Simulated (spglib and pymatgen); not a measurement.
# CsMnF4: one structure

Space group P4/n, origin choice 1 (No. 85); a = b = 7.9276 Å, c = 6.3302 Å, α = β = γ = 90.00°

| atom | site | symmetry | x | y | z |
|---|---|---|---|---|---|
| Cs | 2c | 4.. | 0.0000 | 0.5000 | 0.4441 |
| Cs | 2b | -4.. | 0.5000 | 0.5000 | 0.5000 |
| Mn | 4d | -1 | 0.2500 | 0.2500 | 0.0000 |
| F | 8g | 1 | 0.0154 | 0.2470 | 0.0476 |
| F | 8g | 1 | 0.2822 | 0.2255 | 0.2853 |

**Question.** Which reflections appear in the electron diffraction pattern down [210]?

**Answer.** one of each Friedel pair, out to 0.69 1/Å (kinematic intensities, thin crystal, no double diffraction; above 0.5 % of the strongest):

| hkl | g (1/Å) | d (Å) | I (%) |
|---|---|---|---|
| 001 | 0.158 | 6.330 | 6.1 |
| 002 | 0.316 | 3.165 | 100 |
| 1 -2 1 | 0.323 | 3.093 | 1.4 |
| 1 -2 -1 | 0.323 | 3.093 | 1.4 |
| 1 -2 2 | 0.424 | 2.361 | 6.4 |
| 1 -2 -2 | 0.424 | 2.361 | 6.4 |
| 003 | 0.474 | 2.110 | 2.8 |
| 1 -2 3 | 0.552 | 1.813 | 1.2 |
| 1 -2 -3 | 0.552 | 1.813 | 1.2 |
| 2 -4 1 | 0.586 | 1.707 | 36 |
| 2 -4 -1 | 0.586 | 1.707 | 36 |
| 004 | 0.632 | 1.583 | 37 |
| 2 -4 2 | 0.647 | 1.547 | 5.7 |
| 2 -4 -2 | 0.647 | 1.547 | 5.7 |
| 1 -2 4 | 0.692 | 1.445 | 4.8 |
| 1 -2 -4 | 0.692 | 1.445 | 4.8 |

Structure: Materials Project mp-554411, relaxed with DFT. Analysis: spglib and pymatgen, 0.01 Å.
